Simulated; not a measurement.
Method: the program with B3LYP-D3(BJ)/def2-SVP. No frequencies were computed at this level.

Input for the program:
```yaml
crystal:
  periodic: [false, false, false]
  atoms:
    - { symbol: C, position_ang: [-1.595226, 0.216274, 0.131881] }
    - { symbol: C, position_ang: [-0.51449, -0.815171, 0.106543] }
    - { symbol: Sn, position_ang: [1.562578, 0.174625, -0.158674] }
    - { symbol: Br, position_ang: [2.531087, 0.968817, 2.063572] }
    - { symbol: Br, position_ang: [1.351971, 2.244608, -1.630516] }
    - { symbol: Br, position_ang: [3.318618, -1.332262, -1.234422] }
    - { symbol: H, position_ang: [-1.4867, 0.897224, 0.973902] }
    - { symbol: H, position_ang: [-2.555237, -0.293717, 0.238597] }
    - { symbol: H, position_ang: [-1.6295, 0.794121, -0.790374] }
    - { symbol: H, position_ang: [-0.57537, -1.493057, -0.739714] }
    - { symbol: H, position_ang: [-0.40773, -1.361463, 1.039205] }
basis:
  gaussian: { orbitals: def2-svp }
hamiltonian:
  xc: b3lyp
  dispersion: d3bj
relax:
  max_steps: 150
```

Output:

```
[...]
reference -218107.26617184 eV, -8015.2941934003 hartree; 72, 72 occupied and 103, 103 virtual orbitals, 1951 factors
relax step   3: F+E_penalty+E_count = -218107.98487650 eV  Δ(F+E_penalty+E_count) = -4.985e-2 eV  max|allowed force component| = 1.668e-1 eV/Å  Δτ_max = 0.0780 Å  (30 SCF iters, accepted)
these checks for a lower state are left out or cut short: starts, cluster_reference, orbital_swaps, neighbouring_geometries, increment
1951 factors; integrals over basis functions are off by at most 2.9e-4 eV
mean field evaluation 32: about -218107.2480 eV, gradient 2.8e-3 eV
mean field -218107.26929790 eV, -8015.2943082808 hartree, gradient 1.2e-5 eV, S^2 0.000000; 0 other end points of the search recorded, 0 dependent functions left out
reference -218107.26961582 eV, -8015.2943199643 hartree; 72, 72 occupied and 103, 103 virtual orbitals, 1951 factors
relax step   4: F+E_penalty+E_count = -218107.98587081 eV  Δ(F+E_penalty+E_count) = -9.943e-4 eV  max|allowed force component| = 4.785e-2 eV/Å  Δτ_max = 0.0237 Å  (30 SCF iters, accepted)
these checks for a lower state are left out or cut short: starts, cluster_reference, orbital_swaps, neighbouring_geometries, increment
1951 factors; integrals over basis functions are off by at most 2.8e-4 eV
mean field -218107.26945000 eV, -8015.2943138703 hartree, gradient 1.2e-5 eV, S^2 0.000000; 0 other end points of the search recorded, 0 dependent functions left out
reference -218107.26976770 eV, -8015.2943255456 hartree; 72, 72 occupied and 103, 103 virtual orbitals, 1951 factors
relax step   5: F+E_penalty+E_count = -218107.98665831 eV  Δ(F+E_penalty+E_count) = -7.875e-4 eV  max|allowed force component| = 1.748e-2 eV/Å  Δτ_max = 0.0136 Å  (30 SCF iters, accepted)
these checks for a lower state are left out or cut short: starts, cluster_reference, orbital_swaps, neighbouring_geometries, increment
1951 factors; integrals over basis functions are off by at most 2.8e-4 eV
mean field -218107.27051339 eV, -8015.2943529494 hartree, gradient 9.9e-6 eV, S^2 0.000000; 0 other end points of the search recorded, 0 dependent functions left out
reference -218107.27083053 eV, -8015.2943646039 hartree; 72, 72 occupied and 103, 103 virtual orbitals, 1951 factors
relax step   6: F+E_penalty+E_count = -218107.98819054 eV  Δ(F+E_penalty+E_count) = -1.532e-3 eV  max|allowed force component| = 2.283e-2 eV/Å  Δτ_max = 0.0553 Å  (29 SCF iters, accepted)
these checks for a lower state are left out or cut short: starts, cluster_reference, orbital_swaps, neighbouring_geometries, increment
1951 factors; integrals over basis functions are off by at most 2.9e-4 eV
mean field -218107.27002838 eV, -8015.2943351254 hartree, gradient 1.9e-5 eV, S^2 0.000000; 0 other end points of the search recorded, 0 dependent functions left out
reference -218107.27034500 eV, -8015.2943467612 hartree; 72, 72 occupied and 103, 103 virtual orbitals, 1951 factors
relax step   7: F+E_penalty+E_count = -218107.98715440 eV  Δ(F+E_penalty+E_count) = +1.036e-3 eV  max|allowed force component| = 2.310e-1 eV/Å  Δτ_max = 0.1970 Å  (29 SCF iters, rejected (line search))
these checks for a lower state are left out or cut short: starts, cluster_reference, orbital_swaps, neighbouring_geometries, increment
1951 factors; integrals over basis functions are off by at most 3.0e-4 eV
mean field evaluation 64: about -218107.2502 eV, gradient 1.1e-5 eV
mean field -218107.25017563 eV, -8015.2936055506 hartree, gradient 1.1e-5 eV, S^2 0.000000; 0 other end points of the search recorded, 0 dependent functions left out
reference -218107.25049322 eV, -8015.2936172215 hartree; 72, 72 occupied and 103, 103 virtual orbitals, 1951 factors
relax step   8: F+E_penalty+E_count = -218107.96615476 eV  Δ(F+E_penalty+E_count) = +2.204e-2 eV  max|allowed force component| = 8.253e-1 eV/Å  Δτ_max = 0.0581 Å  (29 SCF iters, rejected (line search))
these checks for a lower state are left out or cut short: starts, cluster_reference, orbital_swaps, neighbouring_geometries, increment
1951 factors; integrals over basis functions are off by at most 2.8e-4 eV
mean field -218107.27121926 eV, -8015.2943788897 hartree, gradient 1.2e-5 eV, S^2 0.000000; 0 other end points of the search recorded, 0 dependent functions left out
reference -218107.27153621 eV, -8015.2943905373 hartree; 72, 72 occupied and 103, 103 virtual orbitals, 1951 factors
relax step   9: F+E_penalty+E_count = -218107.98902304 eV  Δ(F+E_penalty+E_count) = -8.325e-4 eV  max|allowed force component| = 9.920e-3 eV/Å  Δτ_max = 0.0290 Å  (29 SCF iters, accepted)
these checks for a lower state are left out or cut short: starts, cluster_reference, orbital_swaps, neighbouring_geometries, increment
1951 factors; integrals over basis functions are off by at most 2.8e-4 eV
mean field -218107.27321201 eV, -8015.2944521218 hartree, gradient 2.3e-5 eV, S^2 0.000000; 0 other end points of the search recorded, 0 dependent functions left out
reference -218107.27352865 eV, -8015.2944637581 hartree; 72, 72 occupied and 103, 103 virtual orbitals, 1951 factors
relax step  10: F+E_penalty+E_count = -218107.99105404 eV  Δ(F+E_penalty+E_count) = -2.031e-3 eV  max|allowed force component| = 4.950e-2 eV/Å  Δτ_max = 0.0965 Å  (28 SCF iters, accepted)
these checks for a lower state are left out or cut short: starts, cluster_reference, orbital_swaps, neighbouring_geometries, increment
1951 factors; integrals over basis functions are off by at most 3.0e-4 eV
mean field -218107.27269731 eV, -8015.2944332067 hartree, gradient 9.2e-6 eV, S^2 0.000000; 0 other end points of the search recorded, 0 dependent functions left out
reference -218107.27301367 eV, -8015.2944448328 hartree; 72, 72 occupied and 103, 103 virtual orbitals, 1951 factors
relax step  11: F+E_penalty+E_count = -218107.99054760 eV  Δ(F+E_penalty+E_count) = +5.064e-4 eV  max|allowed force component| = 1.314e-1 eV/Å  Δτ_max = 0.1137 Å  (29 SCF iters, rejected (line search))
these checks for a lower state are left out or cut short: starts, cluster_reference, orbital_swaps, neighbouring_geometries, increment
1951 factors; integrals over basis functions are off by at most 2.8e-4 eV
mean field -218107.27362237 eV, -8015.2944672023 hartree, gradient 1.0e-5 eV, S^2 0.000000; 0 other end points of the search recorded, 0 dependent functions left out
reference -218107.27393864 eV, -8015.2944788250 hartree; 72, 72 occupied and 103, 103 virtual orbitals, 1951 factors
relax step  12: F+E_penalty+E_count = -218107.99220005 eV  Δ(F+E_penalty+E_count) = -1.146e-3 eV  max|allowed force component| = 4.397e-2 eV/Å  Δτ_max = 0.0559 Å  (29 SCF iters, accepted)
these checks for a lower state are left out or cut short: starts, cluster_reference, orbital_swaps, neighbouring_geometries, increment
1951 factors; integrals over basis functions are off by at most 2.9e-4 eV
mean field evaluation 96: about -218107.2729 eV, gradient 9.8e-2 eV
mean field -218107.27290619 eV, -8015.2944408831 hartree, gradient 1.1e-5 eV, S^2 0.000000; 0 other end points of the search recorded, 0 dependent functions left out
reference -218107.27322214 eV, -8015.2944524941 hartree; 72, 72 occupied and 103, 103 virtual orbitals, 1951 factors
relax step  13: F+E_penalty+E_count = -218107.99206360 eV  Δ(F+E_penalty+E_count) = +1.364e-4 eV  max|allowed force component| = 5.393e-2 eV/Å  Δτ_max = 0.0717 Å  (29 SCF iters, rejected (line search))
these checks for a lower state are left out or cut short: starts, cluster_reference, orbital_swaps, neighbouring_geometries, increment
1951 factors; integrals over basis functions are off by at most 2.9e-4 eV
mean field -218107.27403824 eV, -8015.2944824851 hartree, gradient 1.2e-5 eV, S^2 0.000000; 0 other end points of the search recorded, 0 dependent functions left out
reference -218107.27435432 eV, -8015.2944941009 hartree; 72, 72 occupied and 103, 103 virtual orbitals, 1951 factors
relax step  14: F+E_penalty+E_count = -218107.99298397 eV  Δ(F+E_penalty+E_count) = -7.839e-4 eV  max|allowed force component| = 2.663e-2 eV/Å  Δτ_max = 0.0346 Å  (29 SCF iters, accepted)
these checks for a lower state are left out or cut short: starts, cluster_reference, orbital_swaps, neighbouring_geometries, increment
1951 factors; integrals over basis functions are off by at most 2.9e-4 eV
mean field -218107.27435495 eV, -8015.2944941239 hartree, gradient 1.3e-5 eV, S^2 0.000000; 0 other end points of the search recorded, 0 dependent functions left out
reference -218107.27467102 eV, -8015.2945057394 hartree; 72, 72 occupied and 103, 103 virtual orbitals, 1951 factors
relax step  15: F+E_penalty+E_count = -218107.99315439 eV  Δ(F+E_penalty+E_count) = -1.704e-4 eV  max|allowed force component| = 1.784e-2 eV/Å  Δτ_max = 0.0369 Å  (29 SCF iters, accepted)
these checks for a lower state are left out or cut short: starts, cluster_reference, orbital_swaps, neighbouring_geometries, increment
1951 factors; integrals over basis functions are off by at most 3.0e-4 eV
mean field -218107.27487141 eV, -8015.2945131036 hartree, gradient 1.2e-5 eV, S^2 0.000000; 0 other end points of the search recorded, 0 dependent functions left out
reference -218107.27518745 eV, -8015.2945247178 hartree; 72, 72 occupied and 103, 103 virtual orbitals, 1951 factors
relax step  16: F+E_penalty+E_count = -218107.99401229 eV  Δ(F+E_penalty+E_count) = -8.579e-4 eV  max|allowed force component| = 1.344e-2 eV/Å  Δτ_max = 0.0545 Å  (29 SCF iters, accepted)
these checks for a lower state are left out or cut short: starts, cluster_reference, orbital_swaps, neighbouring_geometries, increment
1951 factors; integrals over basis functions are off by at most 3.1e-4 eV
mean field evaluation 128: about -218107.2751 eV, gradient 1.9e-5 eV
mean field -218107.27508475 eV, -8015.2945209436 hartree, gradient 1.9e-5 eV, S^2 0.000000; 0 other end points of the search recorded, 0 dependent functions left out
reference -218107.27540131 eV, -8015.2945325769 hartree; 72, 72 occupied and 103, 103 virtual orbitals, 1951 factors
relax step  17: F+E_penalty+E_count = -218107.99434510 eV  Δ(F+E_penalty+E_count) = -3.328e-4 eV  max|allowed force component| = 4.967e-2 eV/Å  Δτ_max = 0.0840 Å  (28 SCF iters, accepted)
these checks for a lower state are left out or cut short: starts, cluster_reference, orbital_swaps, neighbouring_geometries, increment
1951 factors; integrals over basis functions are off by at most 3.1e-4 eV
mean field -218107.27518763 eV, -8015.2945247245 hartree, gradient 1.3e-5 eV, S^2 0.000000; 0 other end points of the search recorded, 0 dependent functions left out
reference -218107.27550405 eV, -8015.2945363527 hartree; 72, 72 occupied and 103, 103 virtual orbitals, 1951 factors
relax step  18: F+E_penalty+E_count = -218107.99453091 eV  Δ(F+E_penalty+E_count) = -1.858e-4 eV  max|allowed force component| = 2.218e-2 eV/Å  Δτ_max = 0.0197 Å  (30 SCF iters, accepted)
these checks for a lower state are left out or cut short: starts, cluster_reference, orbital_swaps, neighbouring_geometries, increment
1951 factors; integrals over basis functions are off by at most 3.1e-4 eV
mean field -218107.27532678 eV, -8015.2945298380 hartree, gradient 1.3e-5 eV, S^2 0.000000; 0 other end points of the search recorded, 0 dependent functions left out
reference -218107.27564329 eV, -8015.2945414695 hartree; 72, 72 occupied and 103, 103 virtual orbitals, 1951 factors
relax step  19: F+E_penalty+E_count = -218107.99462806 eV  Δ(F+E_penalty+E_count) = -9.715e-5 eV  max|allowed force component| = 9.533e-3 eV/Å  Δτ_max = 0.0196 Å  (30 SCF iters, accepted)
these checks for a lower state are left out or cut short: starts, cluster_reference, orbital_swaps, neighbouring_geometries, increment
1951 factors; integrals over basis functions are off by at most 3.2e-4 eV
mean field -218107.27535965 eV, -8015.2945310462 hartree, gradient 1.3e-5 eV, S^2 0.000000; 0 other end points of the search recorded, 0 dependent functions left out
reference -218107.27567619 eV, -8015.2945426789 hartree; 72, 72 occupied and 103, 103 virtual orbitals, 1951 factors
relax step  20: F+E_penalty+E_count = -218107.99466425 eV  Δ(F+E_penalty+E_count) = -3.618e-5 eV  max|allowed force component| = 4.992e-3 eV/Å  Δτ_max = 0.0116 Å  (30 SCF iters, accepted)
1951 factors; integrals over basis functions are off by at most 3.2e-4 eV
mean field evaluation 160: about -218107.2754 eV, gradient 4.0e-2 eV
mean field -218107.27535965 eV, -8015.2945310462 hartree, gradient 1.3e-5 eV, S^2 0.000000; 1 other end points of the search recorded, 0 dependent functions left out
reference -218107.27567619 eV, -8015.2945426789 hartree; 72, 72 occupied and 103, 103 virtual orbitals, 1951 factors
Total energy: -218107.99498079 eV, -8015.3209766352 hartree
Atom 0 at    -1.531741     0.221997     0.298768 Å, force     0.004992     0.002502    -0.001201 eV/Å
Atom 1 at    -0.445824    -0.781989    -0.068971 Å, force    -0.004791    -0.004072    -0.000605 eV/Å
Atom 2 at     1.499576     0.168406    -0.221424 Å, force     0.001860    -0.002046     0.000250 eV/Å
Atom 3 at     2.111634     1.234142     1.967539 Å, force     0.000296     0.000680     0.000283 eV/Å
Atom 4 at     1.434949     1.988895    -1.948893 Å, force     0.000129    -0.000067     0.000176 eV/Å
Atom 5 at     3.322921    -1.434763    -0.845506 Å, force    -0.001995     0.001934     0.000813 eV/Å
Atom 6 at    -1.333050     0.697730     1.271655 Å, force    -0.000913     0.000244    -0.000644 eV/Å
Atom 7 at    -2.509715    -0.283062     0.368522 Å, force    -0.000042    -0.000393    -0.000071 eV/Å
Atom 8 at    -1.621713     1.018451    -0.456180 Å, force    -0.001007    -0.001376     0.002060 eV/Å
Atom 9 at    -0.609077    -1.255048    -1.049089 Å, force     0.000095     0.000111     0.001773 eV/Å
Atom 10 at    -0.317959    -1.574759     0.683579 Å, force     0.001377     0.002484    -0.002834 eV/Å
Dipole moment:    -0.649788    -0.309486     0.052191 e Å
```

Cost: about 8 core-minutes (a rough figure).
